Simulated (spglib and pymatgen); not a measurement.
Space group P4/mmm (No. 123); a = b = 4.1646 Å, c = 8.7689 Å, α = β = γ = 90.00°

```
atom  site  symmetry       x       y       z
----  ----  --------  ------  ------  ------
Ba      1a     4/mmm  0.0000  0.0000  0.0000
Cu      4i      2mm.  0.0000  0.5000  0.3414
Cu      1d     4/mmm  0.5000  0.5000  0.5000
Cu      1b     4/mmm  0.0000  0.0000  0.5000
As      2h       4mm  0.5000  0.5000  0.2024
```

**Question.** Do the factor-group analysis of the Γ-point phonons.

**Answer.** Point group 4/mmm, 9 atoms in the primitive cell, 27 modes. Γ = 2A1g + B1g + 3Eg + 5A2u + B2u + 6Eu. Acoustic: A2u + Eu. IR active: 4A2u + 5Eu. Raman active: 2A1g + B1g + 3Eg. Silent: B2u. (Labels as in phonopy's character tables, standard setting.)

The structure is the DFT-relaxed one (GGA, GGA+U or r2SCAN) of Materials Project entry mp-505215. Worked out with spglib and pymatgen to 0.01 Å.
